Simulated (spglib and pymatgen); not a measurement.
## MnFeP in Pnma

```cif
data_Fe4Mn4P4
_chemical_formula_sum 'Mn4 Fe4 P4'
_space_group_name_H-M_alt 'Pnma'
_space_group_IT_number 62
_space_group_name_Hall '-P 2ac 2n'
_cell_length_a 5.78734
_cell_length_b 3.51749
_cell_length_c 6.62014
_cell_angle_alpha 90.000
_cell_angle_beta 90.000
_cell_angle_gamma 90.000
loop_
_space_group_symop_operation_xyz
  'x, y, z'
  '-x, -y, -z'
  '-x+1/2, -y, z+1/2'
  'x+1/2, y, -z+1/2'
  'x+1/2, -y+1/2, -z+1/2'
  '-x+1/2, y+1/2, z+1/2'
  '-x, y+1/2, -z'
  'x, -y+1/2, z'
loop_
_atom_site_label
_atom_site_type_symbol
_atom_site_symmetry_multiplicity
_atom_site_Wyckoff_symbol
_atom_site_fract_x
_atom_site_fract_y
_atom_site_fract_z
_atom_site_occupancy
Mn1 Mn 4 c 0.03024 0.25000 0.17177 1
Fe1 Fe 4 c 0.14736 0.25000 0.56273 1
P1 P 4 c 0.23082 0.75000 0.37598 1
```

**Question.** Describe the stacking of atomic layers parallel to (011) and the surface mesh of an ideal cut.

**Answer.** Surface mesh 5.787 Å × 7.497 Å, angle 90.0°, area 43.39 Å². The stacking repeats (up to a lateral shift) every 3.106 Å. Layers (atoms within 0.1 Å grouped), per mesh:

```json
[
 {"layer": "1", "height (Å)": "0.00", "atoms": "P2", "gap to next (Å)": "0.19"},
 {"layer": "2", "height (Å)": "0.19", "atoms": "Fe2", "gap to next (Å)": "0.73"},
 {"layer": "3", "height (Å)": "0.92", "atoms": "Mn2", "gap to next (Å)": "0.49"},
 {"layer": "4", "height (Å)": "1.40", "atoms": "Mn2", "gap to next (Å)": "0.73"},
 {"layer": "5", "height (Å)": "2.13", "atoms": "Fe2", "gap to next (Å)": "0.19"},
 {"layer": "6", "height (Å)": "2.32", "atoms": "P2", "gap to next (Å)": "0.78"}
]
```

Coordinates from mp-1101988 of the Materials Project (computed, not measured). (spglib and pymatgen; tolerance 0.01 Å.)
